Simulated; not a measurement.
# Quick settings and what they miss: TiO2 (P1, 3 atoms in the cell)

Self-consistent single point.

```
TiO2
1.0
    1.49855     0.86519     4.87029
   -1.49855     0.86519     4.87029
    0.00000    -1.73038     4.87029
Ti O
1 2
Cartesian
 -0.00125  -0.01473  -0.00562
  0.00421  -0.01007  10.72248
 -0.00296   0.02480   3.89402
```

Level of theory: LDA (PW92), PAW files made with PBE (plane waves).

Base settings: basis.ecutwfc = 420 eV; kpoints.mp_grid.grid = 9 9 9; hamiltonian.xc = lda; hamiltonian.pseudopotentials = {kind: paw} (the program's default PAW files); scf.occupations.method = fixed.

Tight run (finer mesh or higher cutoff; not a proven limit): basis.ecutwfc: 420 eV → 590 eV; kpoints.mp_grid.grid: 9 9 9 → 13 13 13; scf.convergence.dr2_threshold: default (1e-07 eV) → 1e-09 eV. It gave top of the valence band (on the code's own zero) 5.25 eV; gap on the k-point mesh 2.42 eV; pressure -12.41 GPa; largest force (vector length) 1.120 eV/Å.

Quick runs, as changes from the base:
- A: the base itself
- B: basis.ecutwfc: 420 eV → 335 eV; kpoints.mp_grid.grid: 9 9 9 → 2 2 2; kpoints.mp_grid.shift: default → 0.5 0.5 0.5
- C: basis.ecutwfc: 420 eV → 250 eV; kpoints.mp_grid.grid: 9 9 9 → 3 3 3; hamiltonian.xc: lda → pbesol; scf.convergence.dr2_threshold: default (1e-07 eV) → 0.0001 eV [PBEsol]
- D: basis.ecutwfc: 420 eV → 335 eV; kpoints.mp_grid.grid: 9 9 9 → 6 6 6; kpoints.mp_grid.shift: default → 0.5 0.5 0.5
- E: basis.ecutwfc: 420 eV → 295 eV; kpoints.mp_grid.grid: 9 9 9 → 4 4 4; scf.convergence.dr2_threshold: default (1e-07 eV) → 0.001 eV
- F: basis.ecutwfc: 420 eV → 210 eV; kpoints.mp_grid.grid: 9 9 9 → 2 2 2; scf.occupations.method: fixed → methfessel_paxton; scf.occupations.width: default → 0.136 eV; scf.convergence.dr2_threshold: default (1e-07 eV) → 0.0001 eV
- G: kpoints.mp_grid.grid: 9 9 9 → 3 3 3; hamiltonian.xc: lda → b3lyp [B3LYP]
- H: kpoints.mp_grid.grid: 9 9 9 → 4 4 4; hamiltonian.xc: lda → hse06 [HSE06]

Dashes: energy of C, G, H, another energy zero; count of G, H, another kind of functional, whose work the count does not hold.

Gaps are read on each run's own mesh, which may miss the band edges.

† marks runs with another functional, U, potentials or spin treatment: their distance from the tight run is not a convergence error alone.

The count of work is k-points × plane waves × bands × iterations; it is no time. 

Pressures in the table are the program's without its Pulay estimate, at a fixed set of plane waves; the tight run's value above holds the estimate.

The starting cell comes from a database of computed structures (which also holds hypothetical and non-ambient phases and stackings), without a prior relaxation at this level. Its atoms were displaced at random from the sites of space group no. 166. In the base run, with a pressure of about -12 GPa the cell is away from its equilibrium volume at this level. In the base run, forces exceed 1 eV/Å.

| run | energy less tight (meV/atom) | pressure less tight (GPa) | largest miss in a force vector (eV/Å) | gap on the mesh less tight (eV) | count of work / tight |
|---|---|---|---|---|---|
| A | 4.2 | -0.54 | 0.001 | -0.007 | 0.16 |
| B | 257.9 | -6.75 | 0.362 | -0.073 | 0.0013 |
| C† | – | -64.17 | 0.161 | 0.334 | 0.0026 |
| D | 89.0 | -8.69 | 0.034 | 0.031 | 0.035 |
| E | 331.6 | -25.87 | 0.146 | 0.070 | 0.0076 |
| F | 3537.5 | -162.54 | 0.385 | -0.238 | 0.0010 |
| G† | – | 8.00 | 0.244 | 2.108 | – |
| H† | – | 3.65 | 0.023 | 1.700 | – |

Among the runs at the tight run's level, the energy misses run from 4.2 to 3537.5 meV/atom.

Keys are those of the program.
